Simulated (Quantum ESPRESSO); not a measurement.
```
O5P2
1.0
    9.19159     0.00000     0.00000
    0.00000     4.88999     0.00000
    0.00000     0.00000     7.20676
P O
8 20
Cartesian
  2.25562   1.22250   5.15082
  6.93597   3.66749   2.05594
  2.34018   3.66749   1.54744
  6.85141   1.22250   5.65932
  3.69134   1.22250   2.52395
  5.50025   3.66749   4.68281
  0.90445   3.66749   6.12733
  8.28714   1.22250   1.07943
  2.56243   1.22250   3.60879
  6.62916   3.66749   3.59797
  2.03336   3.66749   0.00541
  7.15823   1.22250   7.20135
  3.35033   1.22250   6.08654
  5.84126   3.66749   1.12022
  1.24546   3.66749   2.48316
  7.94613   1.22250   4.72360
  5.07670   1.22250   2.95751
  4.11489   3.66749   4.24925
  8.71069   3.66749   6.56089
  0.48090   1.22250   0.64587
  1.27745   4.88285   5.21496
  7.91414   0.00714   1.99180
  3.31835   0.00714   1.61158
  5.87324   4.88285   5.59518
  5.87324   2.45213   5.59518
  3.31835   2.43786   1.61158
  7.91414   2.43786   1.99180
  1.27745   2.45213   5.21496
```
The cell comes from the Materials Project (a computed structure). It is P2O5 in Pnma; whether this form has been observed was not checked. Stability against distortions was not tested. Forces on the atoms reach 1.10 eV/Å at this level.

A lattice sum over point charges, one formal value an element (P +5, O -2), with no Sternheimer factor, costs far less than a self-consistent run. Taken along the main axis of each site's self-consistent tensor, it gives:

```tsv
site	V along that axis, point charges (a.u.)
P1 (atoms 1, 2, 3, 4)	-0.164
P2 (atoms 5, 6, 7, 8)	-0.092
O1 (atoms 9, 10, 11, 12)	0.580
O2 (atoms 13, 14, 15, 16)	0.444
O3 (atoms 17, 18, 19, 20)	0.433
O4 (atoms 21, 22, 23, 24, 25, 26, …)	0.569
```

**Question.** How do the values of the PAW reconstruction of the field gradient on a scalar-relativistic PBE ground state (a modified build of Quantum ESPRESSO, JTH datasets) compare?

**Answer.** 
```
site  Vzz, PAW (a.u.)  PAW over point charges
----  ---------------  ----------------------
P1             -0.729                     4.4
P2             -0.797                     8.7
O1              1.514                     2.6
O2              0.691                     1.6
O3              0.802                     1.9
O4              1.510                     2.7
```
  Cores are frozen. Against all-electron runs on small test molecules, this scheme's |Vzz| missed by −2 to +6 % on O. P had no test against all-electron runs.
